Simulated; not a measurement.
# Habitual settings against a tight run: Al2Te5 (P1, 7 atoms in the cell)

Self-consistent single point.

```yaml
crystal:
  lattice:
    - [7.04415, -2.09455, 0.00000]
    - [7.04415, 2.09455, 0.00000]
    - [-6.22791, 0.00000, 8.14259]
  atoms:
    - { symbol: Al, position: [0.39443, 0.36841, 0.59424] }
    - { symbol: Al, position: [0.61572, 0.65149, 0.40411] }
    - { symbol: Te, position: [0.56237, 0.57327, 0.86984] }
    - { symbol: Te, position: [0.43489, 0.41787, 0.14308] }
    - { symbol: Te, position: [0.99426, 0.99176, 0.98475] }
    - { symbol: Te, position: [0.17179, 0.19494, 0.60500] }
    - { symbol: Te, position: [0.82653, 0.80227, 0.39899] }
```

Method: LDA (PW92), harder PAW files (source: dft) made with PBE (plane waves).

Base settings: basis.ecutwfc = 900 eV; kpoints.mp_grid.grid = 5 5 2; hamiltonian.xc = lda; hamiltonian.pseudopotentials = {kind: paw, source: dft}; scf.occupations.method = gaussian; scf.occupations.width = 0.01 eV.

Tight run (finer mesh or higher cutoff; not a proven limit): basis.ecutwfc: 900 eV → 1260 eV; kpoints.mp_grid.grid: 5 5 2 → 7 7 3; scf.convergence.dr2_threshold: default (1e-07 eV) → 1e-09 eV. It gave top of the valence band (on the code's own zero) 6.58 eV; gap on the k-point mesh 1.02 eV; pressure -0.26 GPa; largest force (vector length) 1.791 eV/Å.

Quick runs, as changes from the base:
- A: the base itself
- B: basis.ecutwfc: 900 eV → 540 eV; kpoints.mp_grid.grid: 5 5 2 → 1 1 1; scf.occupations.method: gaussian → methfessel_paxton; scf.occupations.width: 0.01 eV → 0.136 eV; kpoints.mp_grid.shift: default → 0.5 0.5 0.5
- C: basis.ecutwfc: 900 eV → 540 eV; kpoints.mp_grid.grid: 5 5 2 → 3 3 3; hamiltonian.xc: lda → pbesol; scf.occupations.width: 0.01 eV → 0.2 eV [PBEsol]
- D: basis.ecutwfc: 900 eV → 720 eV; kpoints.mp_grid.grid: 5 5 2 → 2 2 2

Dashes: gap of B, left out as unsure on this mesh or at this smearing; time of B, D, under 30 s; energy of C, another energy zero.

Gaps are read on each run's own mesh, which may miss the band edges.

† marks runs with another functional, U, potentials or spin treatment: their distance from the tight run is not a convergence error alone.

The count of work is k-points × plane waves × bands × iterations; it is no time. Core times come from one kind of shared machine and are given to one figure; runs under 30 s give none.

Pressures in the table are the program's without its Pulay estimate, at a fixed set of plane waves; the tight run's value above holds the estimate.

The starting cell comes from a database of computed structures (which also holds hypothetical and non-ambient phases and stackings), without a prior relaxation at this level. Its atoms were displaced at random from the sites of space group no. 12. Spin-orbit coupling is off. In the base run, forces exceed 1 eV/Å.

```
run  energy less tight (meV/atom)  pressure less tight (GPa)  largest miss in a force vector (eV/Å)  gap on the mesh less tight (eV)  count of work / tight  core time / tight (rough)
---  ----------------------------  -------------------------  -------------------------------------  -------------------------------  ---------------------  -------------------------
A                             2.7                       0.00                                  0.040                            0.030                   0.16                        0.1
B                          1336.4                       4.12                                  0.737                                –                 0.0031                          –
C†                              –                      -2.29                                  0.188                            0.114                  0.044                       0.05
D                            97.0                       0.53                                  0.435                           -0.039                  0.035                          –
```

Among the runs at the tight run's level, the energy misses run from 2.7 to 1336.4 meV/atom.

Left out of this page: 1 run of the series stopped by limits of time or memory; 1 run of the series outside the window shown, repeating another row's setting, or not comparable.

Keys are those of the program.
